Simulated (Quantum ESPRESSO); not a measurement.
Field gradients of Mg₃ZnO₄ from a PBE PAW density (pw.x of a modified build of Quantum ESPRESSO, JTH datasets) with the all-electron reconstruction of Petrilli and co-workers, 22.5 Ha, k-mesh 5×5×5 through Γ:

```xyz
8
Lattice="4.3229 0.0000 0.0000 0.0000 4.3229 0.0000 0.0000 0.0000 4.1945" Properties=species:S:1:pos:R:3 pbc="T T T"
Mg     0.0000     2.1614     2.0972
Mg     2.1614     0.0000     2.0972
Mg     2.1614     2.1614     0.0000
Zn     0.0000     0.0000     0.0000
O      2.1614     0.0000     0.0000
O      0.0000     2.1614     0.0000
O      0.0000     0.0000     2.0972
O      2.1614     2.1614     2.0972
```
The cell was made here from a computed Materials Project entry: strained by -2 % along the cube axis and by +1 % across it, atoms relaxed (PBE without dispersion, pw.x of Quantum ESPRESSO, symmetry kept). The parent is Mg3ZnO4 in Pm-3m; whether this form has been observed was not checked. Stability against distortions was not tested.

Vzz is the sum of three terms, each taken along its main axis: the smooth valence density, the ions (nucleus and frozen core) with the augmentation charges of all other spheres, and the all-electron minus smooth density in the atom's own sphere. The split hangs on the datasets.  Cores are frozen. Against all-electron runs on small test molecules, this scheme's |Vzz| missed by +4 % on Zn, −2 to +6 % on O. Mg had no test against all-electron runs.

```
site              smooth valence density  ions and other spheres  own sphere  Vzz (a.u.)
----------------  ----------------------  ----------------------  ----------  ----------
Mg1 (atoms 1, 2)                  -0.043                   0.038           …           …
Mg2 (atom 3)                      -0.022                   0.017           …           …
Zn (atom 4)                       -0.029                   0.032           …           …
O1 (atoms 5, 6)                    0.059                   0.039           …           …
O2 (atom 7)                        0.031                   0.077           …           …
O3 (atom 8)                       -0.030                   0.021           …           …
```

Question: Some entries are withheld; supply them.

Answer: 
- Mg1 (atoms 1, 2), own sphere: -0.074
- Mg1 (atoms 1, 2), Vzz (a.u.): -0.079
- Mg2 (atom 3), own sphere: -0.084
- Mg2 (atom 3), Vzz (a.u.): -0.089
- Zn (atom 4), own sphere: -0.185
- Zn (atom 4), Vzz (a.u.): -0.183
- O1 (atoms 5, 6), own sphere: 0.301
- O1 (atoms 5, 6), Vzz (a.u.): 0.399
- O2 (atom 7), own sphere: 0.324
- O2 (atom 7), Vzz (a.u.): 0.432
- O3 (atom 8), own sphere: -0.036
- O3 (atom 8), Vzz (a.u.): -0.045
